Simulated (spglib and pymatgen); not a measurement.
Space group Cmcm (No. 63); a = 4.0173 Å, b = 9.8105 Å, c = 6.8044 Å, α = β = γ = 90.00°

```json
[
 {"atom": "Lu", "site": "4c", "symmetry": "m2m", "x": "0.0000", "y": "0.4371", "z": "0.2500"},
 {"atom": "Al", "site": "8f", "symmetry": "m..", "x": "0.0000", "y": "0.1539", "z": "0.0537"},
 {"atom": "Ni", "site": "4c", "symmetry": "m2m", "x": "0.0000", "y": "0.7139", "z": "0.2500"}
]
```

Task: Describe the stacking of atomic layers parallel to (010) and the surface mesh of an ideal cut.

Result: Surface mesh 4.017 Å × 6.804 Å, angle 90.0°, area 27.34 Å². The stacking repeats (up to a lateral shift) every 4.905 Å. Layers (atoms within 0.1 Å grouped), per mesh:

| layer | height (Å) | atoms | gap to next (Å) |
|---|---|---|---|
| 1 | 0.00 | Lu | 0.89 |
| 2 | 0.89 | Al2 | 0.59 |
| 3 | 1.48 | Ni | 0.71 |
| 4 | 2.19 | Ni | 0.59 |
| 5 | 2.78 | Al2 | 0.89 |
| 6 | 3.67 | Lu | 1.23 |

Structure: Materials Project mp-1025389, relaxed with DFT. By spglib and pymatgen, symprec 0.01 Å.
